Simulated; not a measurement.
```cif
data_GeY
_chemical_formula_sum 'Y1 Ge1'
_space_group_name_H-M_alt 'Pm-3m'
_space_group_IT_number 221
_space_group_name_Hall '-P 4 2 3'
_cell_length_a 3.59451
_cell_length_b 3.59451
_cell_length_c 3.59451
_cell_angle_alpha 90.000
_cell_angle_beta 90.000
_cell_angle_gamma 90.000
loop_
_atom_site_label
_atom_site_type_symbol
_atom_site_symmetry_multiplicity
_atom_site_Wyckoff_symbol
_atom_site_fract_x
_atom_site_fract_y
_atom_site_fract_z
_atom_site_occupancy
Y1 Y 1 a 0.00000 0.00000 0.00000 1
Ge1 Ge 1 b 0.50000 0.50000 0.50000 1
```

Task: What layers does a cut along (111) meet, and what is the surface unit cell?

Result: Surface mesh 5.083 Å × 5.083 Å, angle 120.0°, area 22.38 Å². The stacking repeats (up to a lateral shift) every 2.075 Å. Layers (atoms within 0.1 Å grouped), per mesh:

```json
[
 {"layer": "1", "height (Å)": "0.00", "atoms": "Ge", "gap to next (Å)": "1.04"},
 {"layer": "2", "height (Å)": "1.04", "atoms": "Y", "gap to next (Å)": "1.04"}
]
```

The structure was relaxed: PBE, not spin-polarised, no dispersion term. The cell is a decorated prototype, which may or may not be a known phase. By spglib and pymatgen, symprec 0.01 Å.
